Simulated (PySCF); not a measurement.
C4H14AlN, triplet, at a GFN2-xTB geometry (such geometries of metal compounds can be far from the true shape) (a higher spin typed on purpose: for a closed-shell molecule this is an excited state); PBE0-D4/3-21G run with PySCF.

Here is a job for PySCF.
```python
from pyscf import gto, scf, dft

mol = gto.M(
    atom='''
Al    1.265225   -0.097680    1.350691
H     0.962691   -1.683637    1.248548
H     2.765998   -0.444134    0.621534
H     2.335810    1.114305    0.531482
C    -1.983199   -0.400321    0.867847
C    -1.165899   -0.699061   -0.377841
N     0.032661    0.132665   -0.482539
C     0.851029   -0.353100   -1.580086
C    -0.311103    1.527713   -0.698752
H    -1.301457   -0.367831    1.724639
H    -2.509036    0.548486    0.795599
H    -2.716320   -1.187008    1.024064
H    -0.822742   -1.734132   -0.321021
H    -1.784767   -0.587761   -1.282144
H     1.194612   -1.358632   -1.340033
H     1.723953    0.286861   -1.689805
H     0.297358   -0.374786   -2.525899
H    -0.926758    1.661264   -1.595918
H    -0.847407    1.912030    0.167110
H     0.606544    2.104780   -0.806377
''',
    basis='3-21g',
    charge=0,
    spin=2,
    verbose=5,
)

mf = dft.UKS(mol)
mf.xc = 'pbe0'
mf.disp = 'd4'
mf.kernel()
mf.analyze()
```

Q: Write the output that PySCF gives for this input, abridged.

A: 
```
PySCF version 2.14.0

[INPUT] verbose = 5
[INPUT] max_memory = 4000
[INPUT] num. atoms = 20
[INPUT] num. electrons = 58
[INPUT] charge = 0
[INPUT] spin (= nelec alpha-beta = 2S) = 2
[INPUT] symmetry False subgroup None
[INPUT] Mole.unit = angstrom
[INPUT] Symbol           X                Y                Z      unit          X                Y                Z       unit  Magmom
[...]
[INPUT] ---------------- BASIS SET ----------------
[INPUT] l, kappa, [nprim/nctr], expnt,             c_1 c_2 ...
[INPUT] C
[...]
                                25.9109           0.358794
                                5.53335           0.700713
[...]
                                0.770545          1.21584
[...]
                                0.770545          0.860619
[...]
[INPUT] N
[...]
                                36.4851           0.352955
                                7.81449           0.706513
[...]
                                1.14915           1.22442
[...]
                                1.14915           0.858953
[...]
[INPUT] Al
[...]
                                116.952           0.389061
                                25.3326           0.669468
[...]
                                6.63314           0.146245
                                1.72675           0.92373
[...]
                                0.202506          1.18412
[...]
                                6.63314           0.461174
                                1.72675           0.605535
[...]
                                0.202506          0.97266
[...]
[INPUT] H
[...]
                                0.824547          0.904691
[...]
nuclear repulsion = 328.372143838097
number of shells = 60
number of NR pGTOs = 144
number of NR cGTOs = 86
basis = 3-21g
ecp = {}

******** <class 'pyscf.dft.uks.UKS'> ********
method = UKS
initial guess = minao
damping factor = 0
level_shift factor = 0
DIIS = <class 'pyscf.scf.diis.CDIIS'>
diis_start_cycle = 1
diis_space = 8
diis_damp = 0
SCF conv_tol = 1e-09
SCF conv_tol_grad = None
SCF max_cycles = 50
direct_scf = True
direct_scf_tol = 1e-13
number electrons alpha = 30  beta = 28
XC library pyscf.dft.libxc version 7.1.2
    S. Lehtola, C. Steigemann, M. J. T. Oliveira, and M. A. L. Marques,  SoftwareX 7, 1–5 (2018)
XC functionals = pbe0
    C. Adamo and V. Barone,  J. Chem. Phys. 110, 6158 (1999)
    M. Ernzerhof and G. E. Scuseria,  J. Chem. Phys. 110, 5029 (1999)
radial grids:
    Treutler-Ahlrichs [JCP 102, 346 (1995); DOI:10.1063/1.469408] (M4) radial grids

becke partition: Becke, JCP 88, 2547 (1988); DOI:10.1063/1.454033
pruning grids: <function nwchem_prune>
grids dens level: 3
symmetrized grids: False
atomic radii adjust function: <function treutler_atomic_radii_adjust>
small_rho_cutoff = 0
Set gradient conv threshold to 3.16228e-05
atom Al rad-grids = 80, ang-grids = [ 50  50  50  50  50  50  50  50  50  50  50  50  50  50  50  50  50  50
  50  50  50  50  50  86  86  86  86  86  86  86  86  86  86  86  86  86
 350 350 350 350 350 350 350 350 350 434 434 434 434 434 434 434 434 434
 434 434 434 434 434 434 434 434 434 350 350 350 350 350 350 350 350 350
 350 350 350 350 350 350 350 350]
atom H rad-grids = 50, ang-grids = [ 50  50  50  50  50  50  50  50  50  50  50  50  50  50  50  86  86  86
  86 266 266 266 266 266 302 302 302 302 302 302 302 302 302 302 302 302
 302 266 266 266 266 266 266 266 266 266 266 266 266 266]
atom C rad-grids = 75, ang-grids = [ 50  50  50  50  50  50  50  50  50  50  50  50  50  50  50  50  50  50
  50  50  50  50  86  86  86  86  86  86  86  86  86  86 266 266 266 266
 266 266 302 302 302 302 302 302 302 302 302 302 302 302 302 302 302 302
 302 302 302 302 266 266 266 266 266 266 266 266 266 266 266 266 266 266
 266 266 266]
atom N rad-grids = 75, ang-grids = [ 50  50  50  50  50  50  50  50  50  50  50  50  50  50  50  50  50  50
  50  50  50  50  50  86  86  86  86  86  86  86  86  86  86 266 266 266
 266 266 266 266 302 302 302 302 302 302 302 302 302 302 302 302 302 302
 302 302 302 302 302 302 266 266 266 266 266 266 266 266 266 266 266 266
 266 266 266]
tot_boxes 4320, boxes in each direction [16 13 14]
Padding 6 grids
tot grids = 226872
nelec by numeric integration = [28.965301 28.965301]
E1 = -1270.945272528827  E2 = 487.5100419677547  Ecoul = 539.3515356735198  Exc = -51.84149370576513
Calc dispersion correction with DFTD4.
Parameters: xc=pbe0, atm=True
init E= -455.078545806976
cond(S) = 381.5556330220447

  alpha mo_energy =
[-5.57254160e+01 -1.43759878e+01 -1.02660215e+01 -1.02643121e+01
 -1.02636371e+01 -1.02605967e+01 -4.13896361e+00 -2.66161157e+00
 -2.66058506e+00 -2.65973725e+00 -1.15610954e+00 -9.41588007e-01
 -8.63830930e-01 -7.83159418e-01 -6.90406481e-01 -5.87031792e-01
 -5.59375034e-01 -5.34893003e-01 -5.00110679e-01 -4.71822759e-01
 -4.57691209e-01 -4.48102407e-01 -4.17987319e-01 -4.12370011e-01
 -4.01499495e-01 -3.88066313e-01 -3.43386471e-01 -3.12200353e-01
 -1.97441898e-01 -1.26688818e-01 -1.07309366e-02  5.32179147e-02
  6.08868569e-02  9.23319784e-02  9.99964250e-02  1.08319376e-01
  1.17205001e-01  1.25677709e-01  1.38521148e-01  1.41842260e-01
  1.48674659e-01  1.54425122e-01  1.73317487e-01  1.83185021e-01
  1.89518734e-01  1.94983655e-01  2.00857025e-01  2.21811374e-01
  2.25175401e-01  2.40064591e-01  2.63732736e-01  3.79317810e-01
  5.96986189e-01  6.21744749e-01  6.58004613e-01  6.70568943e-01
  6.90817151e-01  7.08001732e-01  7.55742607e-01  7.70879450e-01
  8.08421444e-01  8.36820911e-01  8.68783062e-01  9.31830074e-01
  9.45455412e-01  9.77868900e-01  1.00782323e+00  1.01901874e+00
  1.04103125e+00  1.05655516e+00  1.07068935e+00  1.08854022e+00
  1.09757037e+00  1.10620191e+00  1.14535806e+00  1.16075662e+00
  1.21969068e+00  1.22806321e+00  1.38258594e+00  1.46640690e+00
  1.50338512e+00  1.56468925e+00  1.79609343e+00  1.93776908e+00
  2.12097565e+00  2.72458542e+00]
  beta  mo_energy =
[-5.57254160e+01 -1.43759878e+01 -1.02660215e+01 -1.02643121e+01
[...]
converged SCF energy = -455.006911015614  <S^2> = 2.0064776  2S+1 = 3.0043153
Total Energy =                        -455.006911015614151
[...]
9 H 2s           0.01631
10 H 1s         -0.00177
10 H 2s          0.02388
11 H 1s          0.00310
11 H 2s          0.00076
12 H 1s          0.00108
12 H 2s         -0.03117
13 H 1s          0.00425
13 H 2s         -0.04475
14 H 1s          0.00207
14 H 2s         -0.01548
15 H 1s          0.00212
15 H 2s         -0.01795
16 H 1s          0.00605
16 H 2s         -0.02893
17 H 1s          0.00602
17 H 2s         -0.02379
18 H 1s          0.00325
18 H 2s         -0.02818
19 H 1s          0.00285
19 H 2s         -0.01650

To work with the spin densities directly, `use mulliken_meta_spin()` only printing them here.

 ** Mulliken spin pop alpha/beta on meta-lowdin orthogonal AOs **
 ** Mulliken Spin Density (per AO)  **
spin_pop of  0 Al 1s        0.00000
spin_pop of  0 Al 2s        0.00007
spin_pop of  0 Al 3s        0.25425
spin_pop of  0 Al 4s        0.00192
spin_pop of  0 Al 2px      -0.00002
spin_pop of  0 Al 2py      -0.00001
spin_pop of  0 Al 2pz       0.00000
spin_pop of  0 Al 3px       0.05021
spin_pop of  0 Al 3py       0.16582
spin_pop of  0 Al 3pz       0.42765
spin_pop of  0 Al 4px      -0.00041
spin_pop of  0 Al 4py      -0.00015
spin_pop of  0 Al 4pz       0.00151
spin_pop of  1 H 1s        0.14855
spin_pop of  1 H 2s        0.00295
spin_pop of  2 H 1s        0.43687
spin_pop of  2 H 2s        0.00423
spin_pop of  3 H 1s        0.44425
spin_pop of  3 H 2s        0.00839
spin_pop of  4 C 1s       -0.00000
spin_pop of  4 C 2s        0.00203
spin_pop of  4 C 3s        0.00002
spin_pop of  4 C 2px       0.00313
spin_pop of  4 C 2py       0.00059
spin_pop of  4 C 2pz       0.00845
spin_pop of  4 C 3px       0.00001
spin_pop of  4 C 3py       0.00016
spin_pop of  4 C 3pz       0.00008
spin_pop of  5 C 1s        0.00000
spin_pop of  5 C 2s        0.00032
spin_pop of  5 C 3s        0.00002
spin_pop of  5 C 2px      -0.00052
spin_pop of  5 C 2py       0.00208
spin_pop of  5 C 2pz      -0.00048
spin_pop of  5 C 3px       0.00002
spin_pop of  5 C 3py       0.00010
spin_pop of  5 C 3pz       0.00001
spin_pop of  6 N 1s       -0.00000
spin_pop of  6 N 2s        0.00511
spin_pop of  6 N 3s        0.00015
spin_pop of  6 N 2px       0.00295
spin_pop of  6 N 2py       0.00062
spin_pop of  6 N 2pz       0.01072
spin_pop of  6 N 3px      -0.00007
spin_pop of  6 N 3py       0.00000
spin_pop of  6 N 3pz       0.00014
spin_pop of  7 C 1s        0.00000
spin_pop of  7 C 2s        0.00266
spin_pop of  7 C 3s        0.00016
spin_pop of  7 C 2px       0.00038
spin_pop of  7 C 2py       0.00012
spin_pop of  7 C 2pz      -0.00010
spin_pop of  7 C 3px       0.00012
spin_pop of  7 C 3py       0.00000
spin_pop of  7 C 3pz       0.00001
spin_pop of  8 C 1s       -0.00000
spin_pop of  8 C 2s        0.00136
spin_pop of  8 C 3s        0.00004
spin_pop of  8 C 2px       0.00295
spin_pop of  8 C 2py       0.00203
spin_pop of  8 C 2pz       0.00145
spin_pop of  8 C 3px       0.00007
spin_pop of  8 C 3py       0.00007
spin_pop of  8 C 3pz       0.00002
spin_pop of  9 H 1s       -0.00227
spin_pop of  9 H 2s        0.00025
spin_pop of  10 H 1s       -0.00047
spin_pop of  10 H 2s        0.00001
spin_pop of  11 H 1s        0.00015
spin_pop of  11 H 2s        0.00001
spin_pop of  12 H 1s        0.00021
spin_pop of  12 H 2s        0.00032
spin_pop of  13 H 1s        0.00177
spin_pop of  13 H 2s        0.00003
spin_pop of  14 H 1s        0.00056
spin_pop of  14 H 2s        0.00008
spin_pop of  15 H 1s        0.00079
spin_pop of  15 H 2s        0.00010
spin_pop of  16 H 1s        0.00571
spin_pop of  16 H 2s        0.00002
spin_pop of  17 H 1s       -0.00099
spin_pop of  17 H 2s        0.00000
spin_pop of  18 H 1s       -0.00062
spin_pop of  18 H 2s        0.00017
spin_pop of  19 H 1s        0.00019
spin_pop of  19 H 2s        0.00088
 ** Mulliken Spin Density (per atom)  **
spin density of  0 Al =      0.90085
spin density of  1 H =      0.15150
spin density of  2 H =      0.44110
spin density of  3 H =      0.45264
spin density of  4 C =      0.01448
spin density of  5 C =      0.00157
spin density of  6 N =      0.01962
spin density of  7 C =      0.00336
spin density of  8 C =      0.00798
spin density of  9 H =     -0.00201
spin density of  10 H =     -0.00046
spin density of  11 H =      0.00016
spin density of  12 H =      0.00052
spin density of  13 H =      0.00180
spin density of  14 H =      0.00064
spin density of  15 H =      0.00089
spin density of  16 H =      0.00573
spin density of  17 H =     -0.00099
spin density of  18 H =     -0.00045
spin density of  19 H =      0.00107
 ** Mulliken pop alpha/beta on meta-lowdin orthogonal AOs **
 ** Mulliken pop       alpha | beta **
In total            30.00000 | 28.00000
 ** Mulliken atomic charges   ( Nelec_alpha | Nelec_beta ) **
charge of  0Al =     -0.02116  (     6.96100      6.06015 )
charge of  1H =     -0.16540  (     0.65845      0.50695 )
charge of  2H =     -0.02948  (     0.73529      0.29419 )
charge of  3H =     -0.10214  (     0.77739      0.32475 )
charge of  4C =     -0.30705  (     3.16076      3.14628 )
charge of  5C =     -0.08269  (     3.04213      3.04056 )
charge of  6N =     -0.14203  (     3.58083      3.56120 )
charge of  7C =     -0.20418  (     3.10377      3.10041 )
charge of  8C =     -0.20448  (     3.10623      3.09825 )
charge of  9H =      0.12357  (     0.43721      0.43922 )
charge of  10H =      0.10390  (     0.44782      0.44828 )
charge of  11H =      0.11864  (     0.44076      0.44060 )
charge of  12H =      0.12428  (     0.43812      0.43760 )
charge of  13H =      0.09314  (     0.45433      0.45253 )
charge of  14H =      0.12880  (     0.43592      0.43528 )
charge of  15H =      0.12619  (     0.43735      0.43646 )
charge of  16H =      0.09869  (     0.45352      0.44779 )
charge of  17H =      0.09704  (     0.45098      0.45197 )
charge of  18H =      0.11822  (     0.44066      0.44112 )
charge of  19H =      0.12612  (     0.43747      0.43640 )
Dipole moment(X, Y, Z, Debye): -3.50572,  0.94263, -3.68205
```
